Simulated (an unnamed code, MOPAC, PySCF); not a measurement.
Potential energy curve for C2, singlet.

Computed with: RKS-PBE = restricted PBE/cc-pVTZ run with the unnamed code; RHF/cc-pVTZ (PySCF); PM7, restricted, heats of formation (MOPAC); NEVPT2 = SC NEVPT2 on CASSCF(8,8)/cc-pVTZ, frozen core in the unnamed code; PM6, restricted, heats of formation (MOPAC).

Energies are in kJ/mol, each relative to the lowest point of its own curve near equilibrium.

```json
[
 {"R / Å": "0.92", "RKS-PBE": "865.4", "RHF": "812.9", "PM7": "640.4", "NEVPT2": "844.5", "PM6": "587.5"},
 {"R / Å": "1.00", "RKS-PBE": "416.3", "RHF": "380.1", "PM7": "249.1", "NEVPT2": "403.2", "PM6": "211.5"},
 {"R / Å": "1.08", "RKS-PBE": "163.8", "RHF": "141.3", "PM7": "58.2", "NEVPT2": "157.0", "PM6": "38.5"},
 {"R / Å": "1.12", "RKS-PBE": "89.3", "RHF": "72.8", "PM7": "15.8", "NEVPT2": "84.9", "PM6": "4.5"},
 {"R / Å": "1.18", "RKS-PBE": "24.2", "RHF": "(withheld)", "PM7": "0.0", "NEVPT2": "22.5", "PM6": "0.0"},
 {"R / Å": "1.21", "RKS-PBE": "8.2", "RHF": "3.6", "PM7": "9.0", "NEVPT2": "7.3", "PM6": "(withheld)"},
 {"R / Å": "1.25", "RKS-PBE": "0.0", "RHF": "0.0", "PM7": "25.6", "NEVPT2": "0.0", "PM6": "36.2"},
 {"R / Å": "1.26", "RKS-PBE": "0.0", "RHF": "1.0", "PM7": "29.2", "NEVPT2": "0.1", "PM6": "41.0"},
 {"R / Å": "1.33", "RKS-PBE": "17.6", "RHF": "25.2", "PM7": "67.6", "NEVPT2": "18.0", "PM6": "87.1"},
 {"R / Å": "1.35", "RKS-PBE": "27.2", "RHF": "36.4", "PM7": "(withheld)", "NEVPT2": "27.4", "PM6": "114.5"},
 {"R / Å": "1.44", "RKS-PBE": "86.7", "RHF": "102.0", "PM7": "219.5", "NEVPT2": "85.2", "PM6": "248.7"},
 {"R / Å": "1.54", "RKS-PBE": "156.4", "RHF": "190.6", "PM7": "—", "NEVPT2": "164.5", "PM6": "403.1"},
 {"R / Å": "1.70", "RKS-PBE": "(withheld)", "RHF": "337.8", "PM7": "—", "NEVPT2": "270.3", "PM6": "418.6"},
 {"R / Å": "1.88", "RKS-PBE": "330.0", "RHF": "489.1", "PM7": "—", "NEVPT2": "357.6", "PM6": "573.3"},
 {"R / Å": "2.04", "RKS-PBE": "409.7", "RHF": "(withheld)", "PM7": "—", "NEVPT2": "413.4", "PM6": "703.4"},
 {"R / Å": "2.21", "RKS-PBE": "486.9", "RHF": "711.0", "PM7": "—", "NEVPT2": "—", "PM6": "826.9"},
 {"R / Å": "2.49", "RKS-PBE": "593.5", "RHF": "851.6", "PM7": "—", "NEVPT2": "—", "PM6": "993.2"},
 {"R / Å": "2.73", "RKS-PBE": "665.1", "RHF": "945.8", "PM7": "—", "NEVPT2": "—", "PM6": "1101.1"},
 {"R / Å": "3.08", "RKS-PBE": "742.0", "RHF": "1050.7", "PM7": "—", "NEVPT2": "—", "PM6": "1212.7"},
 {"R / Å": "3.32", "RKS-PBE": "(withheld)", "RHF": "1105.9", "PM7": "—", "NEVPT2": "—", "PM6": "1266.6"},
 {"R / Å": "3.71", "RKS-PBE": "822.7", "RHF": "1174.5", "PM7": "—", "NEVPT2": "—", "PM6": "1328.8"},
 {"R / Å": "4.38", "RKS-PBE": "862.5", "RHF": "1252.2", "PM7": "—", "NEVPT2": "—", "PM6": "1395.4"},
 {"R / Å": "4.94", "RKS-PBE": "878.3", "RHF": "1294.3", "PM7": "—", "NEVPT2": "—", "PM6": "1432.2"}
]
```

Question: What belongs in the gaps?

Answer: 
- 1.18, RHF: 16.0
- 1.21, PM6: 13.8
- 1.35, PM7: 93.1
- 1.70, RKS-PBE: 237.8
- 2.04, RHF: 605.3
- 3.32, RKS-PBE: 779.9

A dash means that the run gave no value there, or that the column was ended at a point which the program doubted or which failed a test of continuity chosen for this set; such a test can also cut sound points.

The restricted form behind RKS-PBE, RHF, PM7, PM6 keeps the bonding electrons paired and can't separate into open-shell fragments.
